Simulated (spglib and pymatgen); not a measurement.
## Nb3NiSe6 in P6₃22

Space group P6₃22 (No. 182); a = 6.0648 Å, b = 6.0648 Å, c = 12.5940 Å, α = 90.00°, β = 90.00°, γ = 120.00°

```csv
atom,site,symmetry,x,y,z
Nb,2a,32.,0.0000,0.0000,0.0000
Nb,4f,3..,0.6667,0.3333,0.0010
Ni,2c,3.2,0.3333,0.6667,0.2500
Se,12i,1,0.3329,0.0018,0.1320
```

The cell is strained by +2 % along [111]; perpendicular directions and fractional coordinates are kept.

Question: Which space group has the crystal after this change?

Answer: Monoclinic, point group 2 (order 2, from 12), Pearson symbol mS40. (No energy is implied.) Sites in one of the equivalent settings:

Space group C2 (No. 5); a = 6.0878 Å, b = 10.5045 Å, c = 12.7989 Å, α = γ = 90.00°, β = 90.89°

```
atom  site  symmetry       x       y       z
----  ----  --------  ------  ------  ------
Nb      4c         1  0.0000  0.0000  0.2500
Nb      4c         1  0.0000  0.6667  0.2510
Nb      4c         1  0.0000  0.3333  0.2490
Ni      2a         2  0.0000  0.6667  0.0000
Ni      2b         2  0.5000  0.8333  0.5000
Se      4c         1  0.3353  0.6665  0.1180
Se      4c         1  0.3320  0.0009  0.3820
Se      4c         1  0.3326  0.3344  0.1180
Se      4c         1  0.3353  0.3335  0.3820
Se      4c         1  0.3320  0.9991  0.1180
Se      4c         1  0.1674  0.1656  0.6180
```

The structure is the DFT-relaxed one (GGA, GGA+U or r2SCAN) of Materials Project entry mp-1188620. Worked out with spglib and pymatgen to 0.01 Å.
